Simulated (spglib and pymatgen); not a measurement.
**HfGeS in P4/nmm**

Space group P4/nmm, origin choice 1 (No. 129); a = b = 3.613 Å, c = 7.934 Å, α = β = γ = 90.00°

```
atom  site  symmetry       x       y       z
----  ----  --------  ------  ------  ------
Hf      2c       4mm  0.5000  0.0000  0.2738
Ge      2a      -4m2  0.0000  0.0000  0.0000
S       2c       4mm  0.0000  0.5000  0.3799
```

Problem. Do the factor-group analysis of the Γ-point phonons.

Solution. Point group 4/mmm, 6 atoms in the primitive cell, 18 modes. Γ = 2A1g + B1g + 3Eg + 3A2u + 3Eu. Acoustic: A2u + Eu. IR active: 2A2u + 2Eu. Raman active: 2A1g + B1g + 3Eg. Silent: none. (Labels as in phonopy's character tables, standard setting.)

Coordinates from mp-7918 of the Materials Project (computed, not measured). By spglib and pymatgen, symprec 0.01 Å.
